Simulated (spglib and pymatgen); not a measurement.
```cif
data_Ca6O18Si6
_chemical_formula_sum 'Ca6 Si6 O18'
_space_group_name_H-M_alt 'P-1'
_space_group_IT_number 2
_space_group_name_Hall '-P 1'
_cell_length_a 6.74048
_cell_length_b 6.78604
_cell_length_c 9.41213
_cell_angle_alpha 69.274
_cell_angle_beta 83.662
_cell_angle_gamma 75.811
loop_
_space_group_symop_operation_xyz
  'x, y, z'
  '-x, -y, -z'
loop_
_atom_site_label
_atom_site_type_symbol
_atom_site_symmetry_multiplicity
_atom_site_Wyckoff_symbol
_atom_site_fract_x
_atom_site_fract_y
_atom_site_fract_z
_atom_site_occupancy
Ca1 Ca 2 i 0.07778 0.41601 0.33709 1
Ca2 Ca 2 i 0.58845 0.23826 0.65081 1
Ca3 Ca 2 i 0.23651 0.25685 0.99959 1
Si1 Si 2 i 0.03862 0.02402 0.70040 1
Si2 Si 2 i 0.72996 0.22792 0.01596 1
Si3 Si 2 i 0.61290 0.33487 0.29454 1
O1 O 2 i 0.76211 0.09450 0.38614 1
O2 O 2 i 0.04696 0.72684 0.40167 1
O3 O 2 i 0.14406 0.10742 0.26268 1
O4 O 2 i 0.13424 0.00428 0.86350 1
O5 O 2 i 0.38789 0.84056 0.09269 1
O6 O 2 i 0.12894 0.59832 0.06122 1
O7 O 2 i 0.26399 0.47410 0.74234 1
O8 O 2 i 0.41866 0.37781 0.40621 1
O9 O 2 i 0.54979 0.30992 0.13621 1
```

Q: How many optical modes are there at Γ, of which symmetry, and which show in IR and Raman spectra?

A: Point group -1, 30 atoms in the primitive cell, 90 modes. Γ = 45Ag + 45Au. Acoustic: 3Au. IR active: 42Au. Raman active: 45Ag. Silent: none. (Labels as in phonopy's character tables, standard setting.)

Q: State what symmetry allows for the dielectric, piezoelectric and elastic tensors.

A: 
| Property | Result |
|---|---|
| Point group | -1 |
| Centre of inversion | yes |
| Chiral (Sohncke) group | no |
| Spontaneous polarisation | forbidden |
| Dielectric tensor | 6 independent; non-zero ε11, ε22, ε33, ε23, ε13, ε12 |
| Piezoelectric tensor | all zero |
| Elastic tensor | 21 independent; non-zero C11, C12, C13, C14, C15, C16, C22, C23, C24, C25, C26, C33, C34, C35, C36, C44, C45, C46, C55, C56, C66 |

(Cartesian frame: a along x, b in the xy plane; Voigt indices.)

The structure is the DFT-relaxed one (GGA, GGA+U or r2SCAN) of Materials Project entry mp-4428. (spglib and pymatgen; tolerance 0.01 Å.)
